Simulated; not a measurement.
# Te on Y(0001): change of the work function, part 4 of 5

How does Te on the hcp site change the work function of Y(0001) as the layer fills?

Plane-wave DFT, PBE, built-in PAW.

So far, work function, upper face (eV): step 2 (the clean slab) 3.35; step 3 (37 atoms, coverage 0.111 ML, cell 3x3) 3.72; step 4 (17 atoms, coverage 0.25 ML, cell 2x2) 4.11.

## 5. Adsorbate added, k-mesh 5×5×1, coverage 0.5 ML

System of this step: Te/Y(0001). The cell holds 18 atoms: 16 Y and 2 Te. Its edges and angles: a = 7.300 Å, b = 7.300 Å, c = 29.256 Å, α = 90.0°, β = 90.0°, γ = 60.0°. Vacuum lies along c.

Another coverage, to see how the dipoles act on each other as their distance changes.

input.yaml

```yaml
crystal:
  lattice:
    - [7.3, 0.0, 0.0]
    - [3.65, 6.3219854476, 0.0]
    - [0.0, 0.0, 29.2557153548]
  atoms:
    - { symbol: "Y", position: [0.3333333333, 0.3333333333, 0.3076321974] }
    - { symbol: "Y", position: [0.0, 0.0, 0.4056327065] }
    - { symbol: "Y", position: [0.3333333333, 0.3333333333, 0.5045395522] }
    - { symbol: "Y", position: [0.0, 0.0, 0.5992569962] }
    - { symbol: "Y", position: [0.3333333333, 0.8333333333, 0.3076321974] }
    - { symbol: "Y", position: [0.0, 0.5, 0.4056327065] }
    - { symbol: "Y", position: [0.3333333333, 0.8333333333, 0.5045395522] }
    - { symbol: "Y", position: [0.0, 0.5, 0.5992569962] }
    - { symbol: "Y", position: [0.8333333333, 0.3333333333, 0.3076321974] }
    - { symbol: "Y", position: [0.5, 0.0, 0.4056327065] }
    - { symbol: "Y", position: [0.8333333333, 0.3333333333, 0.5045395522] }
    - { symbol: "Y", position: [0.5, 0.0, 0.5992569962] }
    - { symbol: "Y", position: [0.8333333333, 0.8333333333, 0.3076321974] }
    - { symbol: "Y", position: [0.5, 0.5, 0.4056327065] }
    - { symbol: "Y", position: [0.8333333333, 0.8333333333, 0.5045395522] }
    - { symbol: "Y", position: [0.5, 0.5, 0.5992569962] }
    - { symbol: Te, position: [0.3333333333, 0.3333333333, 0.6923678026] }
    - { symbol: Te, position: [0.8333333333, 0.3333333333, 0.6923678026] }
kpoints:
  mp_grid: { grid: [5, 5, 1] }
hamiltonian:
  xc: pbe
scf:
  occupations: { method: fermi_dirac, width: 0.1 }
  convergence: { dr2_threshold: 1.0e-08 }
efield:
  axis: 3
  dipole_correction: true
  ramp_position: 0.97
  ramp_width: 0.06
relax:
  f_tol: 0.02
  max_steps: 60
  constraints: [{ sites: [0, 1, 4, 5, 8, 9, 12, 13] }]
output:
  bader: true
  dos: { projected: true, e_range: [-8, 4] }
  write_potential: true
  write_density: true
  volumetric_format: npy
```

Launch:

```bash
$ dft run input.yaml --threads 4 --pin off --max-ram 12288MiB --backend cpu --events-out ev --progress --plain --runs-dir out
```

Numbers of over 12 decimals in the logs are rounded to 6 here.

The log of the run:

```text
[...]
Crystal: 18 atoms, lattice volume = 1350.166 Å³
Basis set: ecut = 420 eV, 26329 PW (Γ), exchange–correlation on 100×100×400 points (8 copies of the dense FFT grid, shifted against one another)
Bands: 125, of which v1, the nominal top of the filled ones, is band 104 counted from 1 (103 counted from 0)
Symmetry: 4 space group operations
[...]
7      Y      0.7434     0.0000     0.6942
[...]
14      Y      0.1676     0.0000     0.0370
    15      Y      0.7434     0.0000     0.6942
    16     Te     -1.0285     0.0000    -1.0285
    17     Te     -1.0285     0.0000    -1.0285
  maxima off the nuclei: 10, with 1.0762 electrons
[...]
charge, to which what the maxima have on the atom's side is counted
  estimated error of the sums over rays = 9.0e-4 e
[key lines of the parts left out:]
SCF converged after 8 iterations
Free energy (F): -75538.119756 eV
Fermi energy:    1.870176 eV
Dipole field:    D = -0.046273 V/Å  (p = -0.345266 e·Å, saw-weighted, corrected)
Work function:   Φ+ = 4.7216 eV   Φ− = 3.3679 eV
```

It took 5.6 min on 4 threads of Arm Neoverse V1, shared host; peak memory 4 GiB; 22 min of CPU time.

Relaxation path:

```
step  energy less that of the first step (eV)  largest force component (eV/Å)
   1                                   0.0000                          1.5361
   2                                  -0.7930                          0.9304
   3                                  -1.0062                          0.1752
   4                                  -1.0267                          0.0465
   5                                  -1.0277                          0.0049
```

Forces are held to the 4 operations that the run works with; a distortion that breaks them can't arise in this run.

The atoms that moved most (Å):

```
atom     dx      dy      dz  length
Te18  0.000  -0.003  -0.432   0.432
Te17  0.000  -0.003  -0.432   0.432
  Y4  0.000   0.084   0.056   0.101
 Y12  0.000   0.084   0.056   0.101
 Y11  0.000  -0.013  -0.071   0.072
  Y3  0.000  -0.013  -0.071   0.072
  Y8  0.000  -0.030   0.062   0.069
 Y16  0.000  -0.030   0.062   0.069
```

Final coordinates:

```xyz
18
Lattice="7.3000 0.0000 0.0000 3.6500 6.3220 0.0000 0.0000 0.0000 29.2557" Properties=species:S:1:pos:R:3
Y     3.6500    2.1073    9.0000
Y     0.0000    0.0000   11.8671
Y     3.6500    2.0939   14.6897
Y     0.0000    0.0843   17.5881
Y     5.4750    5.2683    9.0000
Y     1.8250    3.1610   11.8671
Y     5.4750    5.2690   14.7979
Y     1.8250    3.1306   17.5934
Y     7.3000    2.1073    9.0000
Y     3.6500    0.0000   11.8671
Y     7.3000    2.0939   14.6897
Y     3.6500    0.0843   17.5881
Y     9.1250    5.2683    9.0000
Y     5.4750    3.1610   11.8671
Y     9.1250    5.2690   14.7979
Y     5.4750    3.1306   17.5934
Te    3.6500    2.1044   19.8239
Te    7.3000    2.1044   19.8239
```

The density of states has structure finer than the step of the table below, so its rows give means over 0.25 eV, whole bins alone (the curve runs from -8 to 0.93 eV). Peaks (eV: height): -1.620: 43.6, -0.450: 36.3, -0.330: 35.3, -0.090: 56.9, 0.120: 56.5, 0.330: 42.5, 0.510: 35.9.

Density of states against energy, zero at the Fermi level; means over each step:

```
energy (eV)  density of states (states/eV a cell)
      -4.75                                     0
      -4.50                               0.00863
      -4.25                                  1.24
      -4.00                                  1.52
      -3.75                                  2.82
      -3.50                                  6.79
      -3.25                                  7.53
      -3.00                                  5.06
      -2.75                                  11.4
      -2.50                                  9.55
      -2.25                                  14.1
      -2.00                                  12.7
      -1.75                                  11.7
      -1.50                                  17.9
      -1.25                                  15.5
      -1.00                                  18.4
      -0.75                                  20.0
      -0.50                                  23.4
      -0.25                                  21.9
       0.00                                  39.8
       0.25                                  27.8
       0.50                                  23.8
       0.75                                  21.3
```

The relaxation took 5 steps and lowered the energy by 1.0 eV; the largest force on the free atoms ends at 0.0049 eV/Å.

The covered face has 4.72 eV, +1.37 eV against the clean one; the bare back face has moved by +0.00 eV, a measure of how thin the slab is.

## 6. Adsorbate added, k-mesh 10×10×1, coverage 1 ML

System of this step: Te/Y(0001). The cell holds 5 atoms: 4 Y and 1 Te. Cell: a = 3.650 Å, b = 3.650 Å, c = 29.256 Å, α = 90.0°, β = 90.0°, γ = 60.0°. Vacuum lies along c.

Another coverage, to see how the dipoles act on each other as their distance changes.

input.yaml, the sections that differ from step 5:

```yaml
crystal:
  lattice:
    - [3.65, 0.0, 0.0]
    - [1.825, 3.1609927238, 0.0]
    - [0.0, 0.0, 29.2557153548]
  atoms:
    - { symbol: "Y", position: [0.6666666667, 0.6666666667, 0.3076321974] }
    - { symbol: "Y", position: [0.0, 0.0, 0.4056327065] }
    - { symbol: "Y", position: [0.6666666667, 0.6666666667, 0.5045395522] }
    - { symbol: "Y", position: [0.0, 0.0, 0.5992569962] }
    - { symbol: Te, position: [0.6666666667, 0.6666666667, 0.6923678026] }
kpoints:
  mp_grid: { grid: [10, 10, 1] }
relax:
  f_tol: 0.02
  max_steps: 60
  constraints: [{ sites: [0, 1] }]
output:
  bader: true
  write_potential: true
  write_density: true
  volumetric_format: npy
# hamiltonian, scf, efield: as in step 5
```

The log of the run:

```text
[...]
Crystal: 5 atoms, lattice volume = 337.541 Å³
Basis set: ecut = 420 eV, 6493 PW (Γ), exchange–correlation on 50×50×400 points (8 copies of the dense FFT grid, shifted against one another)
Bands: 36, of which v1, the nominal top of the filled ones, is band 30 counted from 1 (29 counted from 0)
Symmetry: 6 space group operations
[...]
0      Y     -0.0745     0.0000    -0.1042
     1      Y      0.2432     0.0000     0.1436
     2      Y     -0.0287     0.0000    -0.1086
     3      Y      0.8226     0.0000     0.8131
     4     Te     -0.7440     0.0000    -0.7440
  maxima off the nuclei: 3, with 0.2186 electrons
[...]
charge, to which what the maxima have on the atom's side is counted
  estimated error of the sums over rays = 5.8e-4 e
[key lines of the parts left out:]
SCF converged after 8 iterations
Free energy (F): -22374.983358 eV
Fermi energy:    2.384071 eV
Dipole field:    D = -0.055193 V/Å  (p = -0.102955 e·Å, saw-weighted, corrected)
Work function:   Φ+ = 4.9831 eV   Φ− = 3.3684 eV
```

The job ended after 26 s (4 threads; peak memory 0.66 GiB; 100 s of CPU time).

The steps of the relaxation:

```csv
step,energy less that of the first step (eV),largest force component (eV/Å)
1,0.0000,1.2985
2,-0.3001,0.3244
3,-0.3108,0.2125
4,-0.3169,0.0182
```

The run keeps the 6 symmetry operations that it works with, so distortions that break them were not tested.

The atoms that moved most (Å):

```csv
atom,dx,dy,dz,length
Te5,0.000,0.000,-0.326,0.326
Y4,0.000,0.000,0.143,0.143
Y3,0.000,0.000,-0.053,0.053
```

Final coordinates:

```cif
data_structure
_symmetry_space_group_name_H-M 'P 1'
_symmetry_Int_Tables_number 1
_cell_length_a 3.6500
_cell_length_b 3.6500
_cell_length_c 29.2557
_cell_angle_alpha 90.000
_cell_angle_beta 90.000
_cell_angle_gamma 60.000
_cell_volume 337.54
loop_
_atom_site_label
_atom_site_type_symbol
_atom_site_fract_x
_atom_site_fract_y
_atom_site_fract_z
_atom_site_occupancy
Y1 Y 0.66667 0.66667 0.30763 1
Y2 Y 0.00000 0.00000 0.40563 1
Y3 Y 0.66667 0.66667 0.50274 1
Y4 Y 0.00000 0.00000 0.60414 1
Te5 Te 0.66667 0.66667 0.68122 1
```

The relaxation took 4 steps and lowered the energy by 0.32 eV; the largest force on the free atoms ends at 0.018 eV/Å.

The covered face has 4.98 eV, +1.63 eV against the clean one; the bare back face has moved by +0.00 eV, a measure of how thin the slab is.

## 7. Work function against coverage

This step: plane-wave DFT, PBE, built-in PAW; work function against coverage.

The runs are now put side by side.

This step gave:

```yaml
work_function_of_the_clean_face: 3.352 eV
largest_change_of_the_work_function: 1.631 eV
```

Work function of the covered face against coverage:

```csv
coverage (adsorbates/nm²),work function of the covered face (eV)
0.00,3.35
0.96,3.72
2.17,4.11
4.33,4.72
8.67,4.98
```

The dipole per adsorbate comes from the change of the cell's dipole. Coverage, by row:

```csv
coverage (1/nm²),coverage (ML),work function (eV),change (eV),"dipole per adsorbate, positive end outwards (debye)",mean height of the added atoms over the highest substrate atom (Å)
0.9629,0.1111,3.717,0.3644,-1.001,2.231
2.167,0.25,4.107,0.7546,-0.922,2.23
4.334,0.5,4.722,1.369,-0.837,2.23
8.667,1,4.983,1.631,-0.499,2.255
```

## 8. The slab at 0.25 ML, atoms frozen

This step: plane-wave DFT, PBE, built-in PAW.

System of this step: Te/Y(0001). The cell holds 17 atoms: 16 Y and 1 Te. Cell: a = 7.300 Å, b = 7.300 Å, c = 29.256 Å, α = 90.0°, β = 90.0°, γ = 60.0°. Vacuum lies along c.

To see where the charge goes, the covered slab, the bare substrate and the adsorbate layer are each run at the same frozen positions and on the same grid.

input.yaml

```yaml
crystal:
  lattice:
    - [7.3, 0.0, 0.0]
    - [3.65, 6.3219854476, 0.0]
    - [0.0, 0.0, 29.2557153548]
  atoms:
    - { symbol: "Y", position: [0.3333333333, 0.3333333333, 0.3076321974] }
    - { symbol: "Y", position: [0.0, 0.0, 0.4056327065] }
    - { symbol: "Y", position: [0.3333333333, 0.3333333333, 0.5022194907] }
    - { symbol: "Y", position: [0.0, 0.0, 0.5999265686] }
    - { symbol: "Y", position: [0.3333333333, 0.8333333333, 0.3076321974] }
    - { symbol: "Y", position: [0.0, 0.5, 0.4056327065] }
    - { symbol: "Y", position: [0.3317508598, 0.8341245701, 0.5052589888] }
    - { symbol: "Y", position: [0.0057831653, 0.4971084173, 0.6000721342] }
    - { symbol: "Y", position: [0.8333333333, 0.3333333333, 0.3076321974] }
    - { symbol: "Y", position: [0.5, 0.0, 0.4056327065] }
    - { symbol: "Y", position: [0.8341245701, 0.3317508598, 0.5052589888] }
    - { symbol: "Y", position: [0.4971084173, 0.0057831653, 0.6000721342] }
    - { symbol: "Y", position: [0.8333333333, 0.8333333333, 0.3076321974] }
    - { symbol: "Y", position: [0.5, 0.5, 0.4056327065] }
    - { symbol: "Y", position: [0.8341245701, 0.8341245701, 0.5052589888] }
    - { symbol: "Y", position: [0.4971084173, 0.4971084173, 0.6000721342] }
    - { symbol: Te, position: [0.3333333333, 0.3333333333, 0.6763048738] }
kpoints:
  mp_grid: { grid: [5, 5, 1] }
hamiltonian:
  xc: pbe
scf:
  occupations: { method: fermi_dirac, width: 0.1 }
  convergence: { dr2_threshold: 1.0e-08 }
efield:
  axis: 3
  dipole_correction: true
  ramp_position: 0.97
  ramp_width: 0.06
output:
  write_potential: true
  write_density: true
  volumetric_format: npy
```

The log of the run:

```text
[...]
Crystal: 17 atoms, lattice volume = 1350.166 Å³
Basis set: ecut = 420 eV, 26329 PW (Γ)
Bands: 116, of which v1, the nominal top of the filled ones, is band 96 counted from 1 (95 counted from 0)
Symmetry: 6 space group operations
[...]
k-points: 5 of 25 (time reversal used)
[...]
SCF iter   1: F=—  HF=-68556.466744 eV  |F-HF|=—  |Δ(HF+E_count)|=         —  Δρ=3.37e-3  dr2=4.36e0  ethr=1.77e-3  p=-0.123 e·Å  D=-1.65e-2 V/Å  ΔV_dip=0.48 eV  dr2_dipole=9.61e-1  V_vac-E_F(+/−)=3.50/3.01 eV  ⟨swp⟩=11.0  Hψ=2642  notcnv=0
[...]
SCF iter  11: F=-68556.379494 eV  HF=-68556.379494 eV  |F-HF|=8.73e-10  |Δ(HF+E_count)|=   6.29e-9  Δρ=2.26e-7  dr2=1.60e-9  ethr=5.21e-12  p=-0.189 e·Å  D=-2.53e-2 V/Å  ΔV_dip=0.74 eV  dr2_dipole=3.99e-11  V_vac-E_F(+/−)=4.11/3.37 eV  ⟨swp⟩=9.6  Hψ=1417  notcnv=0
SCF 1 converged in 11 iterations: F = -68556.379494 eV  dr2 = 1.60e-9
[...]
SCF converged after 11 iterations
Free energy (F): -68556.379494 eV
[...]
Internal energy: -68555.267343 eV  (E = F + TS)
E sigma→0 (E₀):  -68555.823419 eV
Entropy (-TS):   -1.112151 eV (-65.421 meV/atom)
Fermi energy:    1.781263 eV
Dipole field:    D = -0.025276 V/Å  (p = -0.188594 e·Å, saw-weighted, corrected)
Work function:   Φ+ = 4.1072 eV   Φ− = 3.3677 eV
[...]
--- Band table (eV; the first three rows and the last of 5) ---
  k-point 0: bands = [... 92 lower, 1.5302, 1.5302, 1.5537, 1.7079, 1.7116, 1.7116, 1.9624, 2.3429, ... 16 higher]
  k-point 1: bands = [... 92 lower, 1.6037, 1.6223, 1.6384, 1.7021, 1.7302, 1.7799, 1.9725, 2.2444, ... 16 higher]
  k-point 2: bands = [... 92 lower, 1.6291, 1.6651, 1.7514, 1.8175, 1.8211, 1.8430, 1.9230, 1.9730, ... 16 higher]
  k-point 4: bands = [... 92 lower, 1.6549, 1.6602, 1.6858, 1.7470, 1.8051, 1.8397, 1.8886, 1.9158, ... 16 higher]
```

The job ended after 39 s (4 threads; peak memory 3.2 GiB; 2.6 min of CPU time).

In the SCF lines HF is the Harris–Foulkes energy and dr2 the Hartree energy of the density residual, in eV; the loop may stop once dr2 is under the threshold and the program's other checks hold. Hψ counts applications of the Hamiltonian.

Numbers from this step:

| Quantity | Value |
| --- | --- |
| energy at zero smearing | -68555.8234 eV |
| work function, upper face | 4.107 eV |
| dipole along the normal | -0.1886 e·Å |
| step between the vacuum levels | 0.7395 eV |

The work function of the upper face is 4.11 eV.

## 9. The substrate of the 0.25 ML cell alone

System of this step: Te/Y(0001), substrate alone, atoms held. The cell holds 16 atoms: 16 Y. Its edges and angles: a = 7.300 Å, b = 7.300 Å, c = 29.256 Å, α = 90.0°, β = 90.0°, γ = 60.0°. Vacuum lies along c.

The second part, atoms unmoved.

Edit input.yaml of step 8 so:

```diff
@@ -22,3 +22,2 @@
     - { symbol: "Y", position: [0.4971084173, 0.4971084173, 0.6000721342] }
-    - { symbol: Te, position: [0.3333333333, 0.3333333333, 0.6763048738] }
 kpoints:
```

The log of the run:

```text
[...]
Crystal: 16 atoms, lattice volume = 1350.166 Å³
Basis set: ecut = 420 eV, 26329 PW (Γ)
Bands: 106, of which v1, the nominal top of the filled ones, is band 88 counted from 1 (87 counted from 0)
Symmetry: 6 space group operations
[...]
k-points: 5 of 25 (time reversal used)
[...]
SCF iter   1: F=—  HF=-61573.553365 eV  |F-HF|=—  |Δ(HF+E_count)|=         —  Δρ=2.83e-3  dr2=2.71e0  ethr=1.77e-3  p=0.004 e·Å  D=5.66e-4 V/Å  ΔV_dip=-0.02 eV  dr2_dipole=1.97e-2  V_vac-E_F(+/−)=2.97/2.98 eV  ⟨swp⟩=10.8  Hψ=2440  notcnv=0
[...]
SCF iter  10: F=-61573.488910 eV  HF=-61573.488910 eV  |F-HF|=1.74e-9  |Δ(HF+E_count)|=   3.63e-8  Δρ=2.59e-7  dr2=2.06e-9  ethr=5.68e-12  p=0.003 e·Å  D=4.62e-4 V/Å  ΔV_dip=-0.01 eV  dr2_dipole=2.52e-11  V_vac-E_F(+/−)=3.35/3.37 eV  ⟨swp⟩=19.0  Hψ=1540  notcnv=0
SCF 1 converged in 10 iterations: F = -61573.488910 eV  dr2 = 2.06e-9
[...]
SCF converged after 10 iterations
Free energy (F): -61573.488910 eV
[...]
Internal energy: -61572.279190 eV  (E = F + TS)
E sigma→0 (E₀):  -61572.884050 eV
Entropy (-TS):   -1.209720 eV (-75.608 meV/atom)
Fermi energy:    1.716086 eV
Dipole field:    D = 0.000465 V/Å  (p = 0.003467 e·Å, saw-weighted, corrected)
Work function:   Φ+ = 3.3527 eV   Φ− = 3.3663 eV
[...]
--- Band table (eV; the first three rows and the last of 5) ---
  k-point 0: bands = [... 84 lower, 1.4732, 1.4782, 1.6197, 1.6392, 1.6392, 1.8767, 1.9111, 2.2274, ... 14 higher]
  k-point 1: bands = [... 84 lower, 1.5391, 1.5426, 1.6322, 1.6405, 1.6507, 1.8728, 1.9440, 2.1609, ... 14 higher]
  k-point 2: bands = [... 84 lower, 1.5241, 1.5836, 1.7292, 1.7326, 1.7451, 1.7928, 1.8390, 1.8485, ... 14 higher]
  k-point 4: bands = [... 84 lower, 1.5816, 1.5947, 1.6365, 1.6629, 1.6645, 1.7521, 1.8260, 1.8323, ... 14 higher]
```

The job ended after 34 s (4 threads; peak memory 2.9 GiB; 2.2 min of CPU time).

This step gave:

```
energy at zero smearing   : -61572.8841 eV
work function, upper face : 3.353 eV
dipole along the normal   : 0.003467 e·Å
```

The work function of the upper face is 3.35 eV.

(Part 4 of 5 ends here.)

[Logs are printed without paths, hosts, clocks, repeated set-up lines and the standing remarks that a program may print on its own settings, such as how far it seeks lower states.]

[Hosts, paths, dates, database ids (printed as entryN), source tags and the programs' standing remarks are cut or masked in the printed files.]

[Maps of the electrostatic potential energy from the program leave out the sawtooth potential of an applied field or a dipole correction, so their vacuum need not be flat; planar profiles and work functions include it.]

[The density of states shown here was stored with 400 of the rows of the run's finer table, so its peaks can read low, often by over a quarter, or be missed, and its means over a window can be off by a tenth or more.]
